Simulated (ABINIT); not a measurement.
# ABINIT run on Si (Fd-3m, 2 atoms in the cell): self-consistent single point

Method: PBEsol, norm-conserving pseudopotentials (PseudoDojo nc-sr-04 PBEsol standard) (plane waves; ABINIT).

Input as run:

```
# Si, PseudoDojo nc-sr-04 PBEsol standard
pp_dirpath "./"
pseudos "Si.upf"
acell 7.2353394403 7.2353394403 7.2353394403
rprim
         0.0000000000    0.7071067812    0.7071067812
         0.7071067812    0.0000000000    0.7071067812
         0.7071067812    0.7071067812    0.0000000000
natom 2
ntypat 1
znucl 14
typat 1 1
xcart
         0.0000000000    0.0000000000    0.0000000000
         2.5580787912    2.5580787912    2.5580787912
ecut 490 eV
occopt 3
tsmear 0.01 eV
nband 9
kptopt 1
ngkpt 8 8 8
nshiftk 1
shiftk 0 0 0
nstep 100
tolvrs 1.0e-11
prtwf 0
prtden 0
enunit 1
```

The program printed (abridged):

```
 Symmetries : space group Fd -3 m (#227); Bravais cF (face-center cubic)

 -outvars: echo values of preprocessed input variables --------
            acell      7.2353394403E+00  7.2353394403E+00  7.2353394403E+00 Bohr
             ecut      1.80071694E+01 Hartree
           enunit           1
              ixc     -116133
         kptrlatt        8    0    0      0    8    0      0    0    8
          kptrlen      5.78827155E+01
            natom           2
            nband           9
            ngfft          30      30      30
             nkpt          29
            nstep         100
             nsym          48
           ntypat           1
           occopt           3
            rprim      0.0000000000E+00  7.0710678120E-01  7.0710678120E-01
                       7.0710678120E-01  0.0000000000E+00  7.0710678120E-01
                       7.0710678120E-01  7.0710678120E-01  0.0000000000E+00
          spgroup         227
           tolvrs      1.00000000E-11
           tsmear      3.67493254E-04 Hartree
            typat      1  1
             xred     -2.9305285050E-12 -2.9305285050E-12 -2.9305285050E-12
                       2.5000000000E-01  2.5000000000E-01  2.5000000000E-01
            znucl       14.00000

== DATASET  1 ==================================================================

 Real(R)+Recip(G) space primitive vectors, cartesian coordinates (Bohr,Bohr^-1):
 R(1)=  0.0000000  5.1161576  5.1161576  G(1)= -0.0977296  0.0977296  0.0977296
 R(2)=  5.1161576  0.0000000  5.1161576  G(2)=  0.0977296 -0.0977296  0.0977296
 R(3)=  5.1161576  5.1161576  0.0000000  G(3)=  0.0977296  0.0977296 -0.0977296
 Unit cell volume ucvol=  2.6783155E+02 bohr^3
 Angles (23,13,12)=  6.00000000E+01  6.00000000E+01  6.00000000E+01 degrees

 getcut: wavevector=  0.0000  0.0000  0.0000  ngfft=  30  30  30
         ecut(hartree)=     18.007   => boxcut(ratio)=   2.17298

12 -116133 2 -1 1510                          pspcod,pspxc,lmax,lloc,mmax
     nproj     2     2     2

   1.25834992E+02                                ecore*ucvol(ha*bohr**3)

_setup2: Arith. and geom. avg. npw (full set) are     977.451     977.423

--- !BeginCycle
solver: {iscf: 7, nstep: 100, nline: 4, wfoptalg: 0, }
tolerances: {tolvrs: 1.00E-11, }
...

     iter   Etot(hartree)      deltaE(h)  residm     vres2
 ETOT  1  -8.4565345351948    -8.457E+00 2.914E-02 8.423E+00
 ETOT  2  -8.4627671717593    -6.233E-03 2.814E-03 2.836E-01
 ETOT  3  -8.4628251974650    -5.803E-05 1.218E-03 6.885E-03
 ETOT  4  -8.4628259318188    -7.344E-07 4.041E-04 9.486E-05
 ETOT  5  -8.4628259415186    -9.700E-09 2.772E-04 2.951E-07
 ETOT  6  -8.4628259415604    -4.179E-11 3.397E-04 2.412E-09
 ETOT  7  -8.4628259415608    -4.245E-13 3.369E-04 2.636E-11
 ETOT  8  -8.4628259415608     5.684E-14 2.830E-04 5.812E-14

 At SCF step    8       vres2   =  5.81E-14 < tolvrs=  1.00E-11 =>converged.

 Cartesian components of stress tensor (hartree/bohr^3)
  sigma(1 1)= -2.92885499E-05  sigma(3 2)=  0.00000000E+00
  sigma(2 2)= -2.92885499E-05  sigma(3 1)=  0.00000000E+00
  sigma(3 3)= -2.92885499E-05  sigma(2 1)=  0.00000000E+00

 ----iterations are completed or convergence reached----

 reduced coordinates (array xred) for    2 atoms
      -0.000000000003     -0.000000000003     -0.000000000003
       0.249999999997      0.249999999997      0.249999999997
 cartesian forces (eV/Angstrom) at end:
    1      0.00000000000000    -0.00000000000000     0.00000000000000
    2     -0.00000000000000     0.00000000000000    -0.00000000000000
 frms,max,avg= 1.0283872E-29 1.4205719E-29   0.000E+00  0.000E+00  0.000E+00 e/A
 length scales=  7.235339440300  7.235339440300  7.235339440300 bohr
              =  3.828776728219  3.828776728219  3.828776728219 angstroms
 Fermi (or HOMO) energy (eV) =   4.91943   Average Vxc (eV)=  -9.45025
 Eigenvalues (   eV  ) for nkpt=  29  k points:
 kpt#   1, nband=  9, wtk=  0.00195, kpt=  0.0000  0.0000  0.0000 (reduced coord)
  -7.37603    4.67668    4.67668    4.67668    7.19334    7.19334    7.19334    8.06614
  12.38324
 prteigrs : prtvol=0 or 1, do not print more k-points.

--- !EnergyTerms
comment             : Components of total free energy in Hartree
kinetic             :  3.07224973157517E+00
hartree             :  5.34071402343362E-01
xc                  : -3.07955616132669E+00
Ewald energy        : -8.42319331608794E+00
psp_core            :  4.69828861757986E-01
local_psp           : -2.27957039175265E+00
non_local_psp       :  1.24334393192997E+00
internal            : -8.46282594156078E+00
'-kT*entropy'       : -6.18951292806029E-15
total_energy        : -8.46282594156079E+00
total_energy_eV     : -2.30285205236176E+02
band_energy         : -1.28992166045465E-01
...

-Cartesian components of stress tensor (GPa)         [Pressure=  8.6170E-01 GPa]
- sigma(1 1)= -8.61698743E-01  sigma(3 2)=  0.00000000E+00
- sigma(2 2)= -8.61698743E-01  sigma(3 1)=  0.00000000E+00
- sigma(3 3)= -8.61698743E-01  sigma(2 1)=  0.00000000E+00

 Calculation completed.
```

The run converged in 8 iterations.

The starting cell has typed, rounded lattice constants, without a prior relaxation at this level. Its lattice was rescaled by up to half a per cent.
